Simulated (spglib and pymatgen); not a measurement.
Input:

```xyz
20
Lattice="5.3990 0.0000 0.0000 0.0000 7.5715 0.0000 0.0000 0.0000 5.3334" Properties=species:S:1:pos:R:3 pbc="T T T"
Ca     2.9359     1.8929     2.7107
Ca     2.4631     5.6786     2.6228
Ca     5.1625     5.6786     0.0439
Ca     0.2364     1.8929     5.2895
Mn     2.6995     0.0000     0.0000
Mn     0.0000     0.0000     2.6667
Mn     0.0000     3.7857     2.6667
Mn     2.6995     3.7857     0.0000
O      5.2992     1.8929     2.2520
O      0.0997     5.6786     3.0814
O      2.7992     5.6786     4.9188
O      2.5998     1.8929     0.4147
O      4.2761     0.3035     4.2349
O      1.1229     7.2679     1.0986
O      3.8223     7.2679     1.5681
O      1.5766     0.3035     3.7653
O      1.5766     3.4822     3.7653
O      3.8223     4.0893     1.5681
O      1.1229     4.0893     1.0986
O      4.2761     3.4822     4.2349
```

Question: Find the space group, the conventional cell and the occupied Wyckoff positions.

Answer: Orthorhombic, point group mmm, Pearson symbol oP20; the primitive cell holds 20 atoms. Sites, in one of the equivalent choices of origin:

Space group Pnma (No. 62); a = 5.399 Å, b = 7.571 Å, c = 5.333 Å, α = 90.00°, β = 90.00°, γ = 90.00°

```
atom  site  symmetry       x       y       z
----  ----  --------  ------  ------  ------
Ca      4c       .m.  0.0438  0.2500  0.9918
Mn      4b        -1  0.0000  0.0000  0.5000
O       4c       .m.  0.4815  0.2500  0.0777
O       8d         1  0.2080  0.5401  0.2060
```

The structure is the DFT-relaxed one (GGA, GGA+U or r2SCAN) of Materials Project entry mp-19201. (spglib and pymatgen; tolerance 0.01 Å.)
